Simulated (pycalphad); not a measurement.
# Freezing of Al-Mg-Li alloys with rising Li

CALPHAD calculation (pycalphad, COST 507 light-alloy database (1999)), 1 atm. The data set is of 1999 and partly superseded. Amounts are mole fractions of atoms.

Scheil-Gulliver runs (no diffusion in the solid, steps of 4 K) beside full equilibrium.

| alloy | liquidus (°C) | Scheil, half solid (°C) | Scheil, 80 % solid (°C) | Scheil, invariant end (°C) | liquid left at that end | equilibrium solidus (°C) |
|---|---|---|---|---|---|---|
| Al-73.8Mg-4.05Li (at.%) | 501 | 405 | at the invariant end | 378 | 0.24 | 378 |
| Al-73.8Mg-5.4Li (at.%) | … | … | at the invariant end | 378 | … | 378 |
| Al-73.8Mg-8.1Li (at.%) | 520 | 414 | at the invariant end | 378 | 0.37 | 378 |

### Question
Fill in the missing entries.

### Answer

- Al-73.8Mg-5.4Li (at.%), liquidus (°C): 507
- Al-73.8Mg-5.4Li (at.%), Scheil, half solid (°C): 395
- Al-73.8Mg-5.4Li (at.%), liquid left at that end: 0.33
